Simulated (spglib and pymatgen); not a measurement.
Yb2Fe12P7 structure problem

An unreduced description of a crystal follows.

```yaml
crystal:
  lattice:
    - [4.99554, 5.96492, -5.73193]
    - [5.08610, -2.76965, -7.73636]
    - [-6.83626, 3.46002, 4.64892]
  atoms:
    - { symbol: Fe, position: [0.36653, 0.50354, 0.61584] }
    - { symbol: Fe, position: [0.97623, 0.89384, 0.57994] }
    - { symbol: Fe, position: [0.15073, 0.21934, 0.83984] }
    - { symbol: Fe, position: [0.63573, 0.73434, 0.52964] }
    - { symbol: Fe, position: [0.12643, 0.24364, 0.18144] }
    - { symbol: Fe, position: [0.87063, 0.99944, 0.89064] }
    - { symbol: Fe, position: [0.67723, 0.19284, 0.41074] }
    - { symbol: Fe, position: [0.29323, 0.07684, 0.34914] }
    - { symbol: Fe, position: [0.81623, 0.55384, 0.00664] }
    - { symbol: Fe, position: [0.46803, 0.90204, 0.86414] }
    - { symbol: Fe, position: [0.40243, 0.46764, 0.18964] }
    - { symbol: Fe, position: [0.19733, 0.67274, 0.08404] }
    - { symbol: P, position: [0.36213, 0.00794, 0.56244] }
    - { symbol: P, position: [0.84903, 0.52104, 0.24744] }
    - { symbol: P, position: [0.13163, 0.73844, 0.86964] }
    - { symbol: P, position: [0.53403, 0.83604, 0.07554] }
    - { symbol: P, position: [0.95733, 0.91274, 0.34504] }
    - { symbol: P, position: [0.65623, 0.21384, 0.17074] }
    - { symbol: P, position: [0.24840, 0.62167, 0.46180] }
    - { symbol: Yb, position: [0.58173, 0.28834, 0.79514] }
    - { symbol: Yb, position: [0.91507, 0.45501, 0.62847] }
```

Find the space group, the conventional cell and the occupied Wyckoff positions.

Hexagonal, point group -6, Pearson symbol hP21; the primitive cell holds 21 atoms. Sites, in one of the equivalent choices of origin:

Space group P-6 (No. 174); a = 8.9621 Å, b = 8.9621 Å, c = 3.6155 Å, α = 90.00°, β = 90.00°, γ = 120.00°

```tsv
atom	site	symmetry	x	y	z
Yb	1e	-6..	0.6667	0.3333	0.0000
Yb	1d	-6..	0.3333	0.6667	0.5000
Fe	3j	m..	0.0511	0.6222	0.0000
Fe	3j	m..	0.2722	0.1181	0.0000
Fe	3k	m..	0.4322	0.0448	0.5000
Fe	3k	m..	0.1220	0.2196	0.5000
P	3j	m..	0.1168	0.4078	0.0000
P	3k	m..	0.3994	0.2856	0.5000
P	1a	-6..	0.0000	0.0000	0.0000
```

Structure: Materials Project mp-1191755, relaxed with DFT. Worked out with spglib and pymatgen to 0.01 Å.
